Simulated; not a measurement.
# The Al2Se2 bilayer (AB) between two gates, part 2 of 2

Aim: screening and gap of the neutral Al2Se2 bilayer (AB) between oppositely charged gates.

Plane-wave DFT, PBE-D3(BJ), built-in PAW (the session's first sound run).

So far, gap along the path (eV): step 3 (gated layer, displacement field 0, start network) 1.64; step 4 (displacement field 0.905 V/nm) 1.61; step 5 (displacement field 1.81 V/nm) 1.54; step 6 (displacement field 2.71 V/nm) 1.45.

### Step 7. Gated layer, displacement field 3.62 V/nm

Contents of input.yaml:

```yaml
crystal:
  lattice:
    - [3.7326293787, 0.0, 0.0]
    - [-1.8663146894, 3.2325518649, 0.0]
    - [0.0, 0.0, 55.2579597996]
  atoms:
    - { symbol: Se, position: [0.3333333333, 0.6666666667, 0.3818454405] }
    - { symbol: Al, position: [0.0, 0.0, 0.4031025194] }
    - { symbol: Al, position: [0.0, 0.0, 0.4494952598] }
    - { symbol: Se, position: [0.3333333333, 0.6666666667, 0.470704292] }
    - { symbol: Se, position: [0.6666666667, 0.3333333333, 0.5292955922] }
    - { symbol: Al, position: [0.3333333333, 0.6666666667, 0.5505100226] }
    - { symbol: Al, position: [0.3333333333, 0.6666666667, 0.5968976446] }
    - { symbol: Se, position: [0.6666666667, 0.3333333333, 0.6181545595] }
  periodic: [true, true, false]
  symmetry: { detect: true }
kpoints:
  mp_grid: { grid: [24, 24, 1] }
  band_path:
    path: [[0, 0, 0], [0.5, 0, 0], [0.33333333, 0.33333333, 0], [0, 0, 0]]
    npoints: 16
hamiltonian:
  xc: pbe
  dispersion: d3bj
scf:
  occupations: { method: fermi_dirac, width: 0.02585 }
  convergence: { dr2_threshold: 1.0e-10 }
output:
  forces: true
  eigenvalues: true
  dos: { projected: true, e_range: [-3, 3], de: 0.01 }
  write_potential: true
  write_density: true
  volumetric_format: npy
  elf: true
external_charges:
  - { charge: 0, barrier: 10, axis: 3, height: 37.658, sigma: 0.25 }
  - { charge: -0.024132, axis: 3, height: 39.158, sigma: 0.5 }
  - { charge: 0, barrier: 10, axis: 3, height: 17.6, sigma: 0.25 }
  - { charge: 0.024132, axis: 3, height: 16.1, sigma: 0.5 }
```

On the command line:

```
$ dft run input.yaml --threads 4 --pin off --max-ram 8192MiB --backend cpu --events-out ev --progress --plain --runs-dir out
```

The job ended after 3.3 min (4 threads of Intel Xeon at 2.50GHz (Skylake/Cascade Lake), shared host; peak memory 2.1 GiB).

Running mean over a fixed 2.5 Å (it still follows the layers) of the planar mean; beyond a gate it holds the 10 eV model barrier. Table of electron's electrostatic potential energy less the Fermi level by z:

```
z (Å)  electron's electrostatic potential energy less the Fermi level (eV)
    4                                                                 13.0
    5                                                                 13.0
    6                                                                 13.0
    7                                                                 13.0
    8                                                                 13.0
    9                                                                 13.0
   10                                                                 13.0
   11                                                                 13.0
   12                                                                 13.0
   13                                                                 13.0
   14                                                                 13.0
   15                                                                 13.0
   16                                                                 13.1
   17                                                                 10.7
   18                                                                 7.07
   19                                                                 3.71
   20                                                                0.835
   21                                                                -3.17
   22                                                                -4.30
   23                                                                -1.89
   24                                                                -1.65
   25                                                                -3.98
   26                                                                -3.34
   27                                                                0.482
   28                                                                 1.23
   29                                                                -2.21
   30                                                                -4.00
   31                                                                -1.71
   32                                                               -0.970
   33                                                                -3.13
   34                                                                -3.21
   35                                                                0.699
   36                                                                 4.41
   37                                                                 8.05
   38                                                                 12.4
   39                                                                 16.1
   40                                                                 16.5
   41                                                                 16.5
   42                                                                 16.5
   43                                                                 16.5
   44                                                                 16.5
   45                                                                 16.5
   46                                                                 16.5
   47                                                                 16.5
   48                                                                 16.5
   49                                                                 16.5
   50                                                                 16.5
   51                                                                 16.5
```

The gap, the smaller of path and mesh, is 1.349 eV.

### Step 8. Gated layer, displacement field -1.81 V/nm

Edit input.yaml of step 7 so:

```diff
@@ -37,4 +37,4 @@
   - { charge: 0, barrier: 10, axis: 3, height: 37.658, sigma: 0.25 }
-  - { charge: -0.024132, axis: 3, height: 39.158, sigma: 0.5 }
+  - { charge: 0.012066, axis: 3, height: 39.158, sigma: 0.5 }
   - { charge: 0, barrier: 10, axis: 3, height: 17.6, sigma: 0.25 }
-  - { charge: 0.024132, axis: 3, height: 16.1, sigma: 0.5 }
+  - { charge: -0.012066, axis: 3, height: 16.1, sigma: 0.5 }
```

Wall time 2.8 min (4 threads); peak memory 2.1 GiB; 11 min of CPU time.

The gap, the smaller of path and mesh, is 1.555 eV.

### Step 9. The series together

This step: plane-wave DFT, PBE-D3(BJ), built-in PAW; response to a displacement field between two gates.

The potential behind each gate is read from every run and counted from the uncharged case.

Numbers from this step:

```yaml
electrostatic_distance_between_the_gates: 9.650 Å
geometric_distance_between_the_gates: 23.06 Å
```

Electron's potential behind the upper gate less behind the lower, less the value without field. The step of the electron's potential energy between the gates by displacement field D/eps0:

```
displacement field D/eps0 (V/nm)  step of the electron's potential energy between the gates (eV)
                           -1.81                                                           -1.75
                            0.00                                                               0
                            0.90                                                           0.873
                            1.81                                                            1.75
                            2.71                                                            2.62
                            3.62                                                            3.49
```

The smaller of the gaps on the path and on the k-mesh, counted as 0 under 0.03 eV. Table of gap by displacement field D/eps0:

```
displacement field D/eps0 (V/nm)  gap (eV)
                           -1.81      1.55
                            0.00      1.64
                            0.90      1.61
                            1.81      1.54
                            2.71      1.45
                            3.62      1.35
```

By hand: 3.62 V/nm over the 23.06 Å between the sheets would give 8.34 V in vacuum; the run has 3.49 V, as over 9.65 Å.

### Step 10. A changed input

This step: plane-wave DFT, PBE-D3(BJ), built-in PAW.

An input spoilt on purpose, to show how the run answers: it repeats the earlier run at 0.905 V/nm with kpoints.mp_grid.grid from [24, 24, 1] to [0, 24, 1], and scf.max_iter set to 50.

input.yaml, the sections that differ from step 8:

```yaml
kpoints:
  mp_grid: { grid: [0, 24, 1] }
  band_path:
    path: [[0, 0, 0], [0.5, 0, 0], [0.33333333, 0.33333333, 0], [0, 0, 0]]
    npoints: 16
scf:
  occupations: { method: fermi_dirac, width: 0.02585 }
  convergence: { dr2_threshold: 1.0e-10 }
  max_iter: 50
output:
  forces: true
  eigenvalues: true
  write_potential: true
  write_density: true
  volumetric_format: npy
external_charges:
  - { charge: 0, barrier: 10, axis: 3, height: 37.658, sigma: 0.25 }
  - { charge: -0.006033, axis: 3, height: 39.158, sigma: 0.5 }
  - { charge: 0, barrier: 10, axis: 3, height: 17.6, sigma: 0.25 }
  - { charge: 0.006033, axis: 3, height: 16.1, sigma: 0.5 }
# crystal, hamiltonian: as in step 8
```

Wall time 0.17 s (4 threads); peak memory 0.084 GiB.

The run ended with an error.

The program's message: “Error: invalid value for `kpoints.mp_grid.grid`: each dimension must be in 1..=255”

The fault put into the input: a zero in the mesh.

### Step 11. Varying the input: basis.ecutwfc = "36.7 Ry" and hamiltonian.xc = "lda"

This step: plane-wave DFT, PBE-D3(BJ), built-in PAW, but for the change named below.

Another changed input: it repeats the earlier run at 0.905 V/nm with basis.ecutwfc to 36.7 Ry and hamiltonian.xc from pbe to lda.

Edit input.yaml of step 10 so:

```diff
@@ -17,3 +17,3 @@
 kpoints:
-  mp_grid: { grid: [0, 24, 1] }
+  mp_grid: { grid: [24, 24, 1] }
   band_path:
@@ -22,3 +22,3 @@
 hamiltonian:
-  xc: pbe
+  xc: lda
   dispersion: d3bj
@@ -27,3 +27,2 @@
   convergence: { dr2_threshold: 1.0e-10 }
-  max_iter: 50
 output:
@@ -39 +38,3 @@
   - { charge: 0.006033, axis: 3, height: 16.1, sigma: 0.5 }
+basis:
+  ecutwfc: "36.7 Ry"
```

It took 3.8 min on 4 threads; peak memory 2.2 GiB.

Numbers from this step:

* gap on the k-mesh: 1.529 eV
* gap along the path: 1.529 eV
* smallest direct gap along the path: 2.382 eV
* gap, the smaller of path and mesh: 1.529 eV
* potential beyond the upper barrier and gate, less the barrier, from the Fermi level: 5.399 eV

Electronic bands along the path, in eV, zero at the Fermi level of the run, which the smearing sets inside the gap:

```
  point  band 35  band 36  band 37  band 38  band 39  band 40  band 41  band 42
      Γ    -1.65    -1.65    -1.61    -0.85     1.59     2.02     2.37     2.49
halfway    -2.37    -2.28    -1.26    -0.96     1.70     1.90     2.63     2.76
      M    -2.76    -2.73    -2.11    -2.00     0.74     0.95     1.89     1.96
halfway    -2.79    -2.58    -2.04    -1.94     1.12     1.26     2.52     2.81
      K    -2.67    -2.50    -2.12    -1.95     0.86     0.96     2.84     2.96
halfway    -2.90    -2.88    -1.24    -1.04     2.14     2.29     3.21     3.36
      Γ    -1.65    -1.65    -1.61    -0.85     1.59     2.02     2.37     2.49
```

Force by atom:

```
atom  x (eV/Å)  y (eV/Å)  z (eV/Å)   size
 Se1     0.000     0.000     0.321  0.321
 Al2     0.000     0.000    -0.111  0.111
 Al3     0.000     0.000     0.163  0.163
 Se4     0.000     0.000    -0.186  0.186
 Se5     0.000     0.000     0.158  0.158
 Al6     0.000     0.000    -0.135  0.135
 Al7     0.000     0.000     0.143  0.143
 Se8     0.000     0.000    -0.352  0.352
```

```
                                                                                quantity  this run  earlier run  difference
                                                                 gap along the path (eV)     1.529        1.612      -0.083
                                                 smallest direct gap along the path (eV)     2.382        2.472      -0.090
                                                                  gap on the k-mesh (eV)     1.529        1.612      -0.083
potential beyond the upper barrier and gate, less the barrier, from the Fermi level (eV)     5.399        5.143        0.26
```

What moves beyond 0.01 in its unit (for the dipole 0.5 % and 5e-5 e·Å): potential beyond the upper barrier and gate, less the barrier, from the Fermi level (+0.256 eV), smallest direct gap along the path (-0.0903 eV), gap on the k-mesh (-0.0827 eV) and gap along the path (-0.0826 eV).

### Step 12. Results

| Property | Result |
| --- | --- |
| gap with uncharged gates | 1.64 eV |
| electrostatic distance between the gates | 9.65 Å |
| geometric distance between the gates | 23.1 Å |
| gap at 3.62 V/nm | 1.35 eV |

**Reading.** The gap goes from 1.64 to 1.35 eV at 3.6 V/nm. The layers screen the field: the voltage is that of a vacuum gap 13.4 Å narrower than the real distance. The gates are charged sheets behind model barriers, not atoms. Gaps are the smaller of those on the path and on the mesh; band edges between these points would make them smaller still. Spin-orbit coupling is left out.

[Logs are printed without paths, hosts, clocks, repeated set-up lines and the standing remarks that a program may print on its own settings, such as how far it seeks lower states.]

[Hosts, paths, dates, database ids (printed as entryN), source tags and the programs' standing remarks are cut or masked in the printed files.]

[Maps of the electrostatic potential energy from the program leave out the sawtooth potential of an applied field or a dipole correction, so their vacuum need not be flat; planar profiles and work functions include it.]
